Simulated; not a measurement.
# 1T-GeClI monolayer in a perpendicular field, part 2 of 2

Wanted: the out-of-plane response of the 1T-GeClI monolayer. A positive field points along +c.

Plane-wave DFT, PBE-D3(BJ), built-in PAW (set soft_1); PAW set soft_1.

So far. Step 2 (Relaxing the slab): The lattice constant a goes from 3.684 to 4.063 Å.

**3. Single point, field 0**

A sawtooth potential applies the field, turning back in the middle of the vacuum. With the dipole correction the typed value is the field outside the slab. The induced dipole is small, so the SCF threshold is tight.

The cell differs from the one that the last finished run ended in (c 35.601 → 21.212 Å).

File input.yaml:

```yaml
crystal:
  lattice:
    - [4.0627743163, 0.0, 0.0]
    - [-2.0313871582, 3.5184657678, 0.0]
    - [0.0, 0.0, 21.2120719035]
  atoms:
    - { symbol: I, position: [0.6666666667, 0.3333333333, 0.4242867006] }
    - { symbol: Ge, position: [0.0, 0.0, 0.5115259819] }
    - { symbol: Cl, position: [0.3333333333, 0.6666666667, 0.5757132994] }
kpoints:
  mp_grid: { grid: [18, 18, 1] }
  band_path:
    path: [[0, 0, 0], [0.5, 0, 0], [0.33333333, 0.33333333, 0], [0, 0, 0]]
    npoints: 16
hamiltonian:
  xc: pbe
  dispersion: d3bj
  pseudopotentials: { kind: paw, paw: { folder: soft_1 } }
scf:
  occupations: { method: fermi_dirac, width: 0.02585 }
  convergence: { dr2_threshold: 1.0e-10 }
efield:
  axis: 3
  dipole_correction: true
  ramp_position: 0.97
  ramp_width: 0.06
  amplitude: 0
output:
  dos: { projected: true, e_range: [-6, 5] }
  write_potential: true
  write_density: true
  volumetric_format: npy
  elf: true
```

Run with:

```console
$ dft run input.yaml --threads 2 --pin off --max-ram 3072MiB --backend cpu --events-out ev --progress --plain --runs-dir out
```

Numbers of over 12 decimals in the logs are rounded to 6 here.

What it wrote:

```text
[...]
Crystal: 3 atoms, lattice volume = 303.221 Å³
Basis set: ecut = 420 eV, 5891 PW (Γ)
Bands: 23, of which v1, the nominal top of the filled ones, is band 19 counted from 1 (18 counted from 0)
Symmetry: 6 space group operations
[...]
k-points: 37 of 324 (time reversal used)
[...]
SCF iter   1: F=—  HF=-12889.946151 eV  |F-HF|=—  |Δ(HF+E_count)|=         —  Δρ=1.19e-2  dr2=9.99e-1  ethr=2.68e-3  p=0.000 e·Å  D=3.13e-7 V/Å  ΔV_dip=-0.00 eV  dr2_dipole=3.03e-2  V_vac-E_F(+/−)=5.04/5.04 eV  ⟨swp⟩=1.0  Hψ=6364  notcnv=0
efield: sawtooth ramp at fractional position 0.9700 (set: `efield.ramp_position`, or a place that a band, a saddle search or an elastic batch's reference lends), width 0.0600; the density the first Hamiltonian is built on has a dipole p = 0.000 e·Å; the dipole correction subtracts the counter field D = 3.13e-7 V/Å, which shifts the + side's vacuum level by -0.00 eV against the − side's; the planar-averaged density in the ramp window peaks in size at 2.4e-6 e/Å³
[...]
SCF iter   2: F=—  HF=-12889.719478 eV  |F-HF|=—  |Δ(HF+E_count)|=   2.27e-1  Δρ=5.71e-3  dr2=2.64e-1  ethr=2.63e-3  p=-0.090 e·Å  D=-5.38e-2 V/Å  ΔV_dip=1.14 eV  dr2_dipole=4.30e-2  V_vac-E_F(+/−)=5.81/4.67 eV  ⟨swp⟩=3.4  Hψ=1862  notcnv=0
[...]
SCF iter  12: F=-12889.688233 eV  HF=-12889.688233 eV  |F-HF|=5.09e-11  |Δ(HF+E_count)|=  4.73e-11  Δρ=7.62e-8  dr2=7.15e-11  ethr=1.00e-12  p=-0.056 e·Å  D=-3.33e-2 V/Å  ΔV_dip=0.71 eV  dr2_dipole=1.22e-11  V_vac-E_F(+/−)=5.45/4.74 eV  ⟨swp⟩=2.6  Hψ=2614  notcnv=0
SCF 1 converged in 12 iterations: F = -12889.688233 eV  dr2 = 7.15e-11
[...]
NSCF: frozen V_eff on 49 k-points
efield: sawtooth ramp at fractional position 0.9700 (kept from the solve that this one continues, or follows in the run), width 0.0600; the density the first Hamiltonian is built on has a dipole p = -0.056 e·Å; the dipole correction subtracts the counter field D = -3.33e-2 V/Å, which shifts the + side's vacuum level by +0.71 eV against the − side's; the planar-averaged density in the ramp window peaks in size at 2.3e-6 e/Å³
[...]
SCF converged after 12 iterations
Free energy (F): -12889.688233 eV
[...]
Internal energy: -12889.688233 eV  (E = F + TS)
E sigma→0 (E₀):  -12889.688233 eV
Fermi energy:    -1.789508 eV
Dipole field:    D = -0.033286 V/Å  (p = -0.055778 e·Å, saw-weighted, corrected)
Work function:   Φ+ = 5.4465 eV   Φ− = 4.7404 eV
Levels:          The Fermi level and band energies are counted from a zero that moves with the ramp; work functions are not
[...]
--- Band table (eV; the first three rows and the last of 37) ---
  k-point 0: bands = [... 15 lower, -4.7868, -3.7222, -3.4589, -3.4589, -0.5188, 0.3355, 0.3355, 2.4801]
  k-point 1: bands = [... 15 lower, -4.7772, -3.8466, -3.4824, -3.4160, -0.4000, 0.3188, 0.3746, 2.5257]
  k-point 2: bands = [... 15 lower, -4.7652, -4.1837, -3.5476, -3.2932, -0.2265, 0.4024, 0.4813, 2.6482]
  k-point 36: bands = [... 15 lower, -6.1693, -4.7694, -4.4397, -3.2803, 0.6747, 1.3387, 1.3841, 4.9611]
```

It took 24 s on 2 threads of Arm Neoverse V1, shared host; peak memory 0.65 GiB.

This step gave:

```
gap on the k-mesh                  : 2.630 eV
dipole along the normal            : -0.05578 e·Å
gap along the path                 : 2.619 eV
smallest direct gap along the path : 2.940 eV
step between the vacuum levels     : 0.7061 eV
ionisation energy, upper face      : 6.795 eV
electron affinity, upper face      : 4.176 eV
ionisation energy, lower face      : 6.088 eV
gap, the smaller of path and mesh  : 2.619 eV
```

Running mean over a fixed 2.5 Å (it still follows the layers) of the planar mean; the ramp of the sawtooth is left out. Electron's electrostatic potential energy less the Fermi level against z:

z (Å), electron's electrostatic potential energy less the Fermi level (eV) and a bar from the least value:
```
      3.0       4.74 ############################
      3.5       4.74 ############################
      4.0       4.74 ############################
      4.5       4.74 ############################
      5.0       4.74 ############################
      5.5       4.73 ############################
      6.0       4.70 ############################
      6.5       4.56 ###########################
      7.0       3.89 #########################
      7.5       2.11 ###################
      8.0       0.03 #############
      8.5      -1.92 #######
      9.0      -3.17 ###
      9.5      -4.09 
     10.0      -3.96 
     10.5      -3.50 ##
     11.0      -3.23 ###
     11.5      -3.20 ###
     12.0      -2.02 #######
     12.5      -0.32 ############
     13.0       1.43 #################
     13.5       3.28 #######################
     14.0       4.78 ############################
     14.5       5.32 ##############################
     15.0       5.42 ##############################
     15.5       5.44 ##############################
     16.0       5.45 ##############################
     16.5       5.45 ##############################
     17.0       5.45 ##############################
     17.5       5.45 ##############################
     18.0       5.45 ##############################
```

The density of states has structure finer than the step of the table below, so its rows give means over 0.25 eV, whole bins alone (the curve runs from -6 to 3.26 eV). Peaks (eV: height): -3.820: 9.13, -2.990: 9.63, -2.800: 11.4, -2.750: 10.1, -2.640: 7.63, 2.740: 9.04, 3.070: 16.7.

Density of states against energy, zero at the Fermi level of the run, which the smearing sets inside the gap; means over each step:

```csv
energy (eV),density of states (states/eV a cell)
-5.50,0
-5.25,0.721
-5.00,3.06
-4.75,2.22
-4.50,2.57
-4.25,3.22
-4.00,3.70
-3.75,4.48
-3.50,2.04
-3.25,0.797
-3.00,2.95
-2.75,5.92
-2.50,3.15
-2.25,2.28
-2.00,2.14
-1.75,2.44
-1.50,4.98
-1.25,0.356
-1.00,0
-0.75,0
-0.50,0
-0.25,0
0.00,0
0.25,0
0.50,0
0.75,0
1.00,0
1.25,0.0580
1.50,0.643
1.75,1.70
2.00,2.36
2.25,3.03
2.50,3.74
2.75,4.67
3.00,6.45
```

Projected DOS per atom over height of the atomic layer and energy from the Fermi level. Layers: I Ge Cl from below.

Ten even steps from '_' (0.00 states/eV) to '@' (3.11 states/eV), each cell a mean:
```
::@@::
..@@..
..**__
__--__
______
______
______
______
______
______
______
**::--
==__..
**__::
@@__**
____..
::..##
..::##
..::==
::::--
______
______
```
Columns: height of the atomic layer (Å) from 9 to 12.2 (not evenly spaced); rows upwards: energy from the Fermi level (eV) from -5.96 to 3.22.

Electronic bands along the path, in eV, zero at the Fermi level of the run, which the smearing sets inside the gap:

```csv
point,band 16,band 17,band 18,band 19,band 20,band 21,band 22,band 23
Γ,-3.00,-1.93,-1.67,-1.67,1.27,2.12,2.12,4.27
halfway,-3.44,-2.82,-2.01,-1.49,1.66,2.65,2.93,4.90
M,-3.83,-2.74,-2.29,-2.13,2.02,2.94,3.04,4.63
halfway,-3.96,-2.83,-2.67,-1.66,2.54,2.73,3.13,5.30
K,-4.38,-2.98,-2.65,-1.49,2.46,3.13,3.17,6.75
halfway,-3.40,-2.84,-2.36,-1.36,2.08,2.47,3.03,5.16
Γ,-3.00,-1.93,-1.67,-1.67,1.27,2.12,2.12,4.27
```

Valence density in the ca plane at fractional y = 0.000, with atoms of Ge within 0.2 Å of it. It is the smooth field of the valence electrons, not physical close to the nuclei.

Values in e/Å³, 6 rows by 16 columns, each cell a mean:
```
 0  0  0  0  0  0  0  0  3  6  0  0  0  0  0  0
 0  0  0  0  0  0  0  0  0  0  0  0  0  0  0  0
 0  0  0  0  0  0  0  0  0  0  0  0  0  0  0  0
 0  0  0  0  0  0  0  0  0  0  0  0  0  0  0  0
 0  0  0  0  0  0  0  0  0  0  0  0  0  0  0  0
 0  0  0  0  0  0  0  0  5 11  0  0  0  0  0  0
```
Columns run along c (16.0 Å, from fractional 0.09 to 0.85 of the cell), rows up along a (4.1 Å). Atoms in or near the plane, at fractional coordinates: Ge at (0.51, 0.00).

Electrostatic potential energy in the ca plane at fractional y = 0.000, with atoms of Ge within 0.2 Å of it. With pseudopotentials it is smooth inside the atoms' cores, unlike the true potential.

Values in eV, 6 rows by 16 columns, each cell a mean:
```
  3   3   3   3   3   2  -8 -22 -10   2   3   3   3   3   3   3
  3   3   3   3   2   0  -2  -8  -2   2   3   3   3   3   3   3
  3   3   3   3   1  -4  -2   1   0   2   3   4   3   3   3   3
  3   3   3   3   2  -3  -1   0   0   2   3   4   3   3   3   3
  3   3   3   3   2   1  -3 -13  -4   2   3   3   3   3   3   3
  3   3   3   3   3   2 -10 -22 -12   2   3   3   3   3   3   3
```
Columns run along c (16.0 Å, from fractional 0.17 to 0.92 of the cell; values clipped at the 3rd and 97th percentile), rows up along a (4.1 Å). Atoms in or near the plane, at fractional coordinates: Ge at (0.51, 0.00).

ELF in the ca plane at fractional y = 0.000, with atoms of Ge within 0.2 Å of it. It is the smooth field of the valence electrons, not physical close to the nuclei.

Ten even steps from '0' (0.00) to '9' (0.76), each cell a mean:
```
00000000000000000000125544564100000000000000
00000000000000000122224665652100000000000000
00000000000000012466644455432221000000000000
00000000000000135799975322245664210000000000
00000000000000247999997311368986310000000000
00000000000000247999997311379986410000000000
00000000000000146899986311257875310000000000
00000000000000024678764444333442100000000000
00000000000000001234334566542110000000000000
00000000000000000001125644663100000000000000
00000000000000000000035557565100000000000000
```
Columns run along c (16.0 Å, from fractional 0.09 to 0.85 of the cell), rows up along a (4.1 Å). Atoms in or near the plane, at fractional coordinates: Ge at (0.51, 0.00).

The gap is 2.62 eV, with the valence edge 6.79 eV and the conduction edge 4.18 eV under the upper vacuum level. Spin-orbit coupling, left out in this run, matters for the bands of elements this heavy.

**4. Single point, field 0.1 V/Å**

input.yaml, as its differences from that of step 3:

```diff
@@ -24,7 +24,6 @@
   dipole_correction: true
-  ramp_position: 0.97
-  ramp_width: 0.06
-  amplitude: 0
+  ramp_position: 0.9397
+  ramp_width: 0.1032
+  amplitude: 0.1
 output:
-  dos: { projected: true, e_range: [-6, 5] }
   write_potential: true
@@ -32,2 +31 @@
   volumetric_format: npy
-  elf: true
```

What it wrote:

```text
[...]
Crystal: 3 atoms, lattice volume = 303.221 Å³
Basis set: ecut = 420 eV, 5891 PW (Γ)
Bands: 23, of which v1, the nominal top of the filled ones, is band 19 counted from 1 (18 counted from 0)
Symmetry: 6 space group operations
[...]
k-points: 37 of 324 (time reversal used)
[...]
--- Band table (eV; the first three rows and the last of 37) ---
  k-point 0: bands = [... 15 lower, -4.7728, -3.7274, -3.4680, -3.4680, -0.5185, 0.3376, 0.3376, 2.2324]
  k-point 1: bands = [... 15 lower, -4.7641, -3.8545, -3.4913, -3.4213, -0.3992, 0.3195, 0.3766, 2.2770]
  k-point 2: bands = [... 15 lower, -4.7526, -4.1936, -3.5561, -3.2954, -0.2236, 0.3995, 0.4833, 2.3998]
  k-point 36: bands = [... 15 lower, -6.1647, -4.7626, -4.4470, -3.2785, 0.6735, 1.3393, 1.3829, 4.9140]
[key lines of the parts left out:]
SCF converged after 12 iterations
Free energy (F): -12889.684607 eV
Fermi energy:    -1.789472 eV
Dipole field:    D = -0.009980 V/Å  (p = -0.016724 e·Å, saw-weighted, corrected)
```

Wall time 24 s (2 threads); peak memory 0.63 GiB; 47 s of CPU time.

The dipole is -0.0167 e·Å, 0.0391 e·Å from its value without field, and the gap 2.619 eV.

**5. Atoms held, field -0.1 V/Å**

input.yaml, as its differences from that of step 4:

```diff
@@ -26,3 +26,3 @@
   ramp_width: 0.1032
-  amplitude: 0.1
+  amplitude: -0.1
 output:
```

What it wrote:

```text
[...]
Crystal: 3 atoms, lattice volume = 303.221 Å³
Basis set: ecut = 420 eV, 5891 PW (Γ)
Bands: 23, of which v1, the nominal top of the filled ones, is band 19 counted from 1 (18 counted from 0)
Symmetry: 6 space group operations
[...]
k-points: 37 of 324 (time reversal used)
[...]
--- Band table (eV; the first three rows and the last of 37) ---
  k-point 0: bands = [... 15 lower, -4.7900, -3.7051, -3.4384, -3.4384, -0.5078, 0.3450, 0.3450, 2.7009]
  k-point 1: bands = [... 15 lower, -4.7793, -3.8270, -3.4620, -3.3990, -0.3895, 0.3294, 0.3841, 2.7507]
  k-point 2: bands = [... 15 lower, -4.7667, -4.1621, -3.5276, -3.2793, -0.2180, 0.4162, 0.4909, 2.8772]
  k-point 36: bands = [... 15 lower, -6.1624, -4.7644, -4.4207, -3.2705, 0.6873, 1.3495, 1.3965, 5.0071]
[key lines of the parts left out:]
SCF converged after 13 iterations
Free energy (F): -12889.695763 eV
Fermi energy:    -1.778072 eV
Dipole field:    D = -0.056580 V/Å  (p = -0.094811 e·Å, saw-weighted, corrected)
```

The job ended after 25 s (2 threads; peak memory 0.63 GiB; 50 s of CPU time).

The dipole is -0.0948 e·Å, -0.0390 e·Å from its value without field, and the gap 2.618 eV.

**6. Response, atoms held**

This step: plane-wave DFT, PBE-D3(BJ), built-in PAW (set soft_1); response to a field along the normal, atoms held; PAW set soft_1.

The dipoles give the slope, and the difference of two potentials shows where the field is screened.

This step gave:

```yaml
equivalent_conductor_thickness_p_eps_0ae: 4.942 Å
distance_between_the_outer_atoms: 3.212 Å
```

Dipole of the cell against applied field:

```csv
applied field (V/Å),dipole of the cell (e·Å)
-0.1000,-0.0948
0.0000,-0.0558
0.1000,-0.0167
```

Local field over the applied field, running mean. From the potentials at -0.1 and 0.1 V/Å; running mean over 2.5 Å. Local field over applied field against z:

z (Å), local field over applied field and a bar:
```
     4.12      0.999 ##############################
     4.57      0.998 ##############################
     5.01      0.995 ##############################
     5.45      0.987 ##############################
     5.89      0.968 #############################
     6.33      0.923 ############################
     6.78      0.838 #########################
     7.22      0.710 #####################
     7.66      0.559 ################
     8.10      0.401 ###########
     8.54      0.255 ######
     8.99      0.143 ###
     9.43      0.084 #
     9.87      0.065 
    10.31      0.064 
    10.90      0.088 #
    11.34      0.127 ##
    11.78      0.190 ####
    12.23      0.291 #######
    12.67      0.427 ############
    13.11      0.576 ################
    13.55      0.718 #####################
    13.99      0.839 #########################
    14.44      0.925 ############################
    14.88      0.970 #############################
    15.32      0.989 ##############################
    15.76      0.996 ##############################
    16.20      0.999 ##############################
    16.65      1.000 ##############################
    17.09      1.000 ##############################
```

Electrons, planar mean, per unit field. Table of induced electron density by z:

```csv
z (Å),induced electron density (e/Å³ per V/Å)
4.12,2.4e-6
4.42,4.9e-6
4.86,1.4e-5
5.16,2.8e-5
5.60,7.8e-5
5.89,1.5e-4
6.19,2.8e-4
6.63,6.8e-4
6.92,0.00117
7.22,0.00191
7.66,0.00321
7.95,0.00347
8.40,0.00191
8.69,0.00131
8.99,8.6e-4
9.43,8.0e-5
9.72,-1.7e-4
10.02,-5.4e-4
10.46,-4.3e-4
10.75,-1.6e-4
11.20,3.8e-4
11.49,-2.5e-4
11.78,-9.5e-4
12.23,-0.00151
12.52,-0.00196
12.82,-0.00285
13.26,-0.00291
13.55,-0.00204
13.99,-9.2e-4
14.29,-5.0e-4
14.58,-2.6e-4
15.03,-9.0e-5
15.32,-4.4e-5
15.61,-2.1e-5
16.06,-6.5e-6
16.35,-3.0e-6
16.79,-9.2e-7
17.09,-4.2e-7
```

The smaller of the gaps on the path and on the k-mesh, counted as 0 under 0.03 eV. The gap stays at 2.62 eV for applied field from -0.1 to 0.1 V/Å.

By hand: between -0.1 and 0.1 V/Å the dipole changes by 0.07809 e·Å, a slope of 0.3904 e·Å²/V. A perfect conductor of thickness t has p = ε₀AEt, so t = 180.95 × 0.3904 / 14.295 = 4.94 Å (e/ε₀ = 180.95 V·Å, A in Å²).

The induced dipole is that of a conductor 4.94 Å thick.

**7. What came out**

```yaml
gap_without_field: 2.62 eV
ionisation_energy_upper_face: 6.79 eV
electron_affinity_upper_face: 4.18 eV
step_between_the_vacuum_levels: 0.706 eV
equivalent_conductor_thickness_atoms_held: 4.94 Å
```

**Reading.** The induced dipole equals that of a perfect conductor 4.94 Å thick, while the outer atoms lie 3.21 Å apart; an out-of-plane ε follows only once a thickness t is chosen, by 1 − 1/ε = 4.94 Å / t. The two faces differ: the vacuum level above lies 0.71 eV higher than the one below. The gap stays within 0.01 eV of 2.62 eV over the fields run, up to 0.1 V/Å in size. Semilocal functionals give gaps that are too small, and excitons are not included. Spin-orbit coupling is left out, which matters for the bands of elements this heavy.

[Logs are printed without paths, hosts, clocks, repeated set-up lines and the standing remarks that a program may print on its own settings, such as how far it seeks lower states.]

[Hosts, paths, dates, database ids (printed as entryN), source tags and the programs' standing remarks are cut or masked in the printed files.]

[Maps of the electrostatic potential energy from the program leave out the sawtooth potential of an applied field or a dipole correction, so their vacuum need not be flat; planar profiles and work functions include it.]

[The density of states shown here was stored with 400 of the rows of the run's finer table, so its peaks can read low, often by over a quarter, or be missed, and its means over a window can be off by a tenth or more.]
